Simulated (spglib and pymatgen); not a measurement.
A powder of TbCo₉Si₂ is tetragonal.

Simulated powder pattern, Cu Kα, λ = 1.54184 Å (kinematic, ideal powder, no thermal factors, no anomalous dispersion; the 18 strongest lines at most, above 1 %, up to 2θ = 90°):

```csv
2θ (°),I/Imax (%)
16.87,7.7
26.07,16
31.22,16
31.43,18
36.46,29
41.11,15
41.28,100
41.79,72
44.41,26
47.53,15
49.33,26
51.37,15
53.07,9.3
55.82,10.0
63.37,11
63.50,13
74.90,7.9
75.95,26
```

### Question
Index the lines and give the lattice centring and cell parameters.

### Answer
Centring I, a = b = 9.667 Å, c = 6.261 Å, α = β = γ = 90.00°. Lines: 16.87° (101), 26.07° (220), 31.22° (301), 31.43° (112), 36.46° (321), 41.11° (411), 41.28° (312), 41.79° (420), 44.41° (103), 47.53° (402), 49.33° (501)+(431), 51.37° (422), 53.07° (521), 55.82° (323), 63.37° (541), 63.50° (532), 74.90° (424), 75.95° (552)+(712). The structure behind the pattern has space group I4₁/amd, origin choice 1 (No. 141); the lines alone need not fix it.

Structure: Materials Project mp-1191366, relaxed with DFT. Analysis: spglib and pymatgen, 0.01 Å.
